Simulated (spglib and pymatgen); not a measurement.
Film: Sc6FeSb2, P-62m (No. 189), a = b = 7.6609 Å, c = 3.9491 Å, α = β = 90.00°, γ = 120.00°.

Substrate: TiO2, P4₂/mnm (No. 136), a = b = 4.5998 Å, c = 2.9592 Å, α = β = γ = 90.00°; face (100).

### Question
Find a small coincidence cell for low-index faces of Sc6FeSb2 on TiO2 (100), and its misfit.

### Answer
This is not unique; one that fits is lattice matching after Zur and McGill, cells up to 250 Å², about 3 % in length and 1 % in angle, strain as put on the film; geometry alone, chemistry at the interface ignored.

```
film face  film meshes  substrate meshes  area (Å²)  side 1 (Å)  side 2 (Å)  angle (°)  strain 1 (%)  strain 2 (%)
---------  -----------  ----------------  ---------  ----------  ----------  ---------  ------------  ------------
(001)             none                 –          –           –           –          –             –             –
(100)                8                18      245.0        8.88       27.76       83.9          +3.0          -1.6
(110)                4                15      204.2       13.80       15.49       72.7          -0.3          -1.9
(101)             none                 –          –           –           –          –             –             –
```

TiO2: Coordinates from mp-2657 of the Materials Project (computed, not measured).

Structure: Materials Project mp-11201, relaxed with DFT. Analysis: spglib and pymatgen, 0.01 Å.
